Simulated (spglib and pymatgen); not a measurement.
Total pair distribution g(r) of the ideal crystal, all pairs weighted alike, broadened by a Gaussian of σ = 0.08 Å:

```
r (Å) | g(r)
      1.8 |  0.00
      1.9 |  0.07
      2.0 | ###### 1.24
      2.1 | ######################## 4.74
      2.2 | ################### 3.82
      2.3 | ### 0.65
      2.4 |  0.02
      2.5 |  0.00
      2.6 |  0.00
      2.7 |  0.00
      2.8 |  0.00
      2.9 |  0.00
      3.0 |  0.00
      3.1 |  0.00
      3.2 |  0.01
      3.3 | ## 0.31
      3.4 | ############### 2.94
      3.5 | ############################## 5.88
      3.6 | ############# 2.47
      3.7 | # 0.22
      3.8 |  0.01
      3.9 | # 0.20
      4.0 | ########## 2.00
      4.1 | ###################### 4.29
      4.2 | ########## 1.92
      4.3 | # 0.18
      4.4 |  0.00
      4.5 |  0.00
      4.6 |  0.00
      4.7 |  0.01
      4.8 | # 0.29
      4.9 | ###### 1.26
      5.0 | ###### 1.16
      5.1 | # 0.23
      5.2 | # 0.16
      5.3 | ####### 1.35
      5.4 | ############# 2.45
      5.5 | ##### 0.94
      5.6 |  0.08
      5.7 |  0.00
      5.8 |  0.02
      5.9 | ### 0.58
      6.0 | ################ 3.06
```

Q: To which candidate does the pair distribution belong?
A) HgS, P6₃mc (No. 186), a = b = 4.1964 Å, c = 6.8703 Å, α = β = 90.00°, γ = 120.00°
B) MoS2, P-6m2 (No. 187), a = b = 3.1841 Å, c = 17.3346 Å, α = β = 90.00°, γ = 120.00°
C) MnS, F-43m (No. 216), a = b = c = 4.9469 Å, α = β = γ = 90.00°
D) WS2, P-6m2 (No. 187), a = b = 3.1835 Å, c = 16.9506 Å, α = β = 90.00°, γ = 120.00°

A: C, MnS, F-43m (No. 216), a = b = c = 4.9469 Å, α = β = γ = 90.00°

Other candidates: WS2, DFT-relaxed, Materials Project mp-1023937; HgS, DFT-relaxed, Materials Project mp-973676; MoS2, DFT-relaxed, Materials Project mp-1023924.

Structure: Materials Project mp-1783, relaxed with DFT. By spglib and pymatgen, symprec 0.01 Å.
